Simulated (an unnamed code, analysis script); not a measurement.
## FeP: energy and field at fixed moment, checked by hand

Runs at fixed total moment give both an energy and the field that holds the moment. Check by hand that one is the integral of the other for FeP, and predict a withheld energy.

Program: the unnamed code. Level of theory: PBE, PAW set soft_2. Results are calculated unless marked as measured.

In doubt: warnings of the run leave room for a lower electronic state (analysis script), so energies may not be the lowest and differences between runs may mislead.

### Step 1. Set-up

It takes space group Pnma (No. 62, orthorhombic). The conventional cell has a = 5.187 Å, b = 3.093 Å, c = 5.793 Å, α = 90.00°, β = 90.00°, γ = 90.00°. Nearest to Fe lie 6 P at 2.26 to 2.35 Å. Nearest to P lie 6 Fe at 2.26 to 2.35 Å. Farther neighbours are not listed.

As a file:

```cif
data_structure
_symmetry_space_group_name_H-M 'P 1'
_symmetry_Int_Tables_number 1
_cell_length_a 5.1870
_cell_length_b 3.0930
_cell_length_c 5.7930
_cell_angle_alpha 90.000
_cell_angle_beta 90.000
_cell_angle_gamma 90.000
_cell_volume 92.94
loop_
_atom_site_label
_atom_site_type_symbol
_atom_site_fract_x
_atom_site_fract_y
_atom_site_fract_z
_atom_site_occupancy
Fe1 Fe 0.99500 0.75000 0.20000 1
Fe2 Fe 0.00500 0.25000 0.80000 1
Fe3 Fe 0.50500 0.25000 0.70000 1
Fe4 Fe 0.49500 0.75000 0.30000 1
P5 P 0.81000 0.75000 0.57000 1
P6 P 0.19000 0.25000 0.43000 1
P7 P 0.69000 0.25000 0.07000 1
P8 P 0.31000 0.75000 0.93000 1
```

The cell of this run holds 8 atoms, 4 of them with a starting moment; values «a cell» refer to the cell of the run in question.

### Step 2. One of the runs

File input.yaml:

```yaml
crystal:
  lattice:
    - [5.187, 0.0, 0.0]
    - [0.0, 3.093, 0.0]
    - [0.0, 0.0, 5.793]
  atoms:
    - { symbol: Fe, position: [0.995, 0.75, 0.2], spin: 0.1666 }
    - { symbol: Fe, position: [0.005, 0.25, 0.8], spin: 0.1668 }
    - { symbol: Fe, position: [0.505, 0.25, 0.7], spin: 0.1668 }
    - { symbol: Fe, position: [0.495, 0.75, 0.3], spin: 0.1668 }
    - { symbol: P, position: [0.81, 0.75, 0.57] }
    - { symbol: P, position: [0.19, 0.25, 0.43] }
    - { symbol: P, position: [0.69, 0.25, 0.07] }
    - { symbol: P, position: [0.31, 0.75, 0.93] }
magnetization:
  spin_polarized: true
  initial_magnetization: 0.667
  spin_locking: { lock_magnetization: hard }
kpoints:
  mp_grid: { grid: [8, 12, 7] }
hamiltonian:
  xc: pbe
scf:
  occupations: { method: fermi_dirac, width: 0.05 }
  max_iter: 120
  convergence: { dr2_threshold: 1.0e-08 }
basis:
  ecutwfc: 420.0
```

Command:

```bash
$ dft run input.yaml --threads 1 --pin off --max-ram 2560MiB --backend cpu --events-out ev --progress --plain --runs-dir out
```

Numbers of over 12 decimals in the logs are rounded to 6 here.

What it wrote:

```text
Engine: dft, aarch64-unknown-linux-gnu
Pseudopotentials: kind: paw
Pseudopotential: Fe, paw, valence charge 16, recommended cutoff 420 eV (normal), Fe.paw
Pseudopotential: P, paw, valence charge 5, recommended cutoff 420 eV (normal), P.paw
Functional definition: PBE
  parameter kappa = 0.804
  parameter beta = 0.066725
  exchange = pbe_x(kappa = kappa, mu = beta*pi^2/3)
[...]
E_nonlocal   = 988.352815
  E_hartree    = 4553.412339
  E_xc         = -730.729028
  E_vxc        = -868.504831  (∫ρ·V_xc dr)
  E_paw        = -7734.873313  (= ΣΔE_a)
  E_vpaw       = -1213.981682  (= ΣTr[D̂ρ^β])
  E_aug_tail   = 0.003507  (compensation charges beyond the density's cutoff)
  E_ewald      = -9186.728022
  E_smearing   = -0.023011  (= −TS)
  E_closure    = 0.000000  (closes the sum)
  Σ components = -20949.616636   (vs F -20949.616636, Δ=0.00e0)
[key lines of the parts left out:]
SCF converged after 17 iterations
Magnetization: 0.6670 μB (42.3335 up, 41.6665 down)
Free energy (F): -20949.616636 eV
Fermi energy:    16.239243 (↑ 16.176689, ↓ 16.301798) eV
```

Wall time 6.4 min (1 thread of Arm Neoverse V1, shared host); peak memory 1.3 GiB.

### Step 3. The table

The runs differ in the fixed total moment M alone. Energies count from a run without spin. The field is B = (E_F↑ − E_F↓)/2μB.

| M (μB a cell) | E (meV a cell) | B (T) |
| --- | --- | --- |
| 0.667 | -148.23 | -1081 |
| 1.333 | -95.74 | -1314 |
| 2 | ? | 1161 |
| 2.667 | -13.40 | 3115 |
| 3.333 | 124.73 | 4011 |
| 4 | 295.66 | 4804 |
| 4.667 | 493.37 | 5454 |
| 5.333 | 718.11 | 6208 |
| 6 | 971.53 | 6906 |

Wanted: E at M = 2 μB.

### Step 4. The relation

Moving δN electrons from the down to the up channel costs (E_F↑ − E_F↓) δN and raises M by 2 μB δN, so dE/dM = (E_F↑ − E_F↓)/2μB = B, and one tesla is 0.05788 meV per μB. Between neighbours the trapezoid rule gives ΔE ≈ ½ (B₁ + B₂) ΔM × 0.05788:

| from M | to M | ΔE by the rule (meV) | ΔE of the runs (meV) |
| --- | --- | --- | --- |
| 0.667 | 1.333 | -46.15 | 52.50 |
| 1.333 | 2 | -2.94 | ? |
| 2 | 2.667 | 82.55 | ? |
| 2.667 | 3.333 | 137.36 | 138.13 |
| 3.333 | 4 | 170.18 | 170.93 |
| 4 | 4.667 | 198.03 | 197.71 |
| 4.667 | 5.333 | 224.78 | 224.75 |
| 5.333 | 6 | 253.14 | 253.41 |

So E(2) ≈ -95.74 + ½ × (-1314 + 1161) × 0.667 × 0.05788 = -98.68 meV.

### Step 5. Where the field vanishes

B changes sign from negative to positive between 1.333 and 2 μB, a minimum of E. Linear interpolation puts B = 0 at M = 1.333 + 1314 × 0.667 / 2475 = 1.69 μB.

### Step 6. Outcome

```json
{
 "predicted energy": "-98.7 meV",
 "computed energy": "-103 meV",
 "moment at B = 0, by hand and by a free run": "1.69 and 1.73 μB"
}
```

What this shows: The rule predicts -98.68 meV, and the run gave -102.8 meV; the trapezoid rule takes B as linear between the points. A free run settled at 1.73 μB, against 1.69 μB by hand. From M = 0, with E = 0 and B = 0, the rule would give -21 meV at the first row against -148, so these runs don't join the state without spin smoothly. Among the visible rows the rule misses from 0.667 to 1.333 μB: there B bends sharply or the runs change branch. Only parallel starts were used; spin–orbit coupling and spin fluctuations are left out. Energies are free energies at a smearing of 0.05 eV, and with partly filled levels differences shift, at times strongly, as the smearing goes to zero.

[Logs and program files are shortened in this print: banners, set-up blocks, solver, clock and traceback lines can be left out without a mark of their own.]

[Logs are printed without paths, hosts, clocks, repeated set-up lines and the standing remarks that a program may print on its own settings, such as how far it seeks lower states.]

[Hosts, paths, dates, database ids (printed as entryN), source tags and the programs' standing remarks are cut or masked in the printed files.]
